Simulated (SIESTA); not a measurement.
Band structure of PbO (P1, 8 atoms in the cell).

```
PbO
1.0
    5.79079     0.00000     0.00000
    0.00000     5.95512     0.00000
    0.00000     0.00000     5.45170
Pb O
4 4
Direct
  0.48740   0.26743   0.75707
  0.51923   0.71735   0.25782
  0.01842   0.27367   0.24349
  0.96935   0.72986   0.74024
  0.11507   0.37564   0.87730
  0.88907   0.61646   0.35699
  0.38629   0.39548   0.37111
  0.61516   0.62411   0.87410
```

Level of theory: GGA PBEsol, numerical atomic orbitals DZP, PseudoDojo PBEsol standard norm-conserving potentials (rewritten from UPF to PSML) (SIESTA 5.4.2).

Settings: XC.functional = GGA; XC.authors = PBEsol; potentials = PseudoDojo PBEsol standard; PAO.BasisSize = DZP; PAO.EnergyShift = 0.01 Ry; MeshCutoff = 300 Ry; kgrid.MonkhorstPack = 3 3 3; OccupationFunction = FD; ElectronicTemperature = 116.05 K; MaxSCFIterations = 150; SCF.Mixer.Method = Pulay; SCF.Mixer.Weight = 0.1; SCF.Mixer.History = 8; SCF.DM.Tolerance = 1.0E-05.

The starting cell comes from a database of computed structures (which also holds hypothetical and non-ambient phases and stackings), without a prior relaxation at this level. Its atoms were displaced at random from the sites of space group no. 29. Spin-orbit coupling is off. Values carry the incompleteness of an atom-centred basis.

**Question.** Predict the gap along the standard path and the places of the band edges.

**Answer.** The gap along the path is 2.01 eV, from Γ to a point between R and T; the smallest direct gap on it is 2.44 eV.

Levels in eV from the top of the valence band on the path, bands 37 to 41:
| point | 37 | 38 | 39 | 40 | 41 |
|---|---|---|---|---|---|
| Γ | -1.22 | -0.83 | -0.45 | 0.00 | 2.69 |
| X | -1.22 | -1.17 | -0.74 | -0.49 | 3.22 |
| S | -1.27 | -1.23 | -1.16 | -1.07 | 2.92 |
| Y | -1.01 | -0.93 | -0.53 | -0.51 | 3.63 |
| Z | -0.72 | -0.64 | -0.40 | -0.13 | 2.95 |
| U | -0.91 | -0.73 | -0.56 | -0.37 | 2.70 |
| R | -0.92 | -0.84 | -0.69 | -0.61 | 2.13 |
| T | -0.92 | -0.77 | -0.59 | -0.48 | 2.76 |

Higher empty bands are left out: an atom-centred basis made for the valence describes them poorly.
